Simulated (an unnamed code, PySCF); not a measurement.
Species: AlF, net charge 0, singlet state. 
Geometry from a B3LYP-D3(BJ)/def2-TZVP (unnamed code) optimisation:
```
Al
F 1 1.6716
```

Total electronic energies in hartree. Valence correlation only, unless marked. Spin-orbit coupling is left out. No relativistic terms. CBS marks a two-point X^-3 extrapolation of the correlation energy; Hartree-Fock from the larger set (for Q and 5 zeta extrapolated as (X+1)exp(-9√X)).

```json
[
 {"level": "PBE0-D4/def2-TZVPD", "program": "unnamed code + dftd4", "energy (Eh)": "-342.17516"},
 {"level": "TPSSh-D3(BJ)/def2-TZVPD", "program": "PySCF + dftd3", "energy (Eh)": "-342.38982"},
 {"level": "B2GP-PLYP/def2-TZVPD", "program": "unnamed code", "energy (Eh)": "-342.16660"},
 {"level": "SCS-MP2/cc-pV(D+d)Z", "program": "unnamed code", "energy (Eh)": "-341.65968"},
 {"level": "CCSD/6-31G", "program": "unnamed code", "energy (Eh)": "-341.53531"},
 {"level": "CCSD/CBS(def2-TZVPP,def2-QZVPP)", "program": "unnamed code", "energy (Eh)": "-341.8500"},
 {"level": "CCSD(T)/cc-pV(T+d)Z", "program": "unnamed code", "energy (Eh)": "-341.80151"},
 {"level": "CCSD(T)/CBS(aug-cc-pV(T+d)Z,aug-cc-pV(Q+d)Z)", "program": "unnamed code", "energy (Eh)": "-341.8613"},
 {"level": "CCSD(T)/CBS(cc-pV(Q+d)Z,cc-pV(5+d)Z)", "program": "unnamed code", "energy (Eh)": "-341.8650"}
]
```

Totals of different functionals don't rank their quality; only differences between species are comparable.
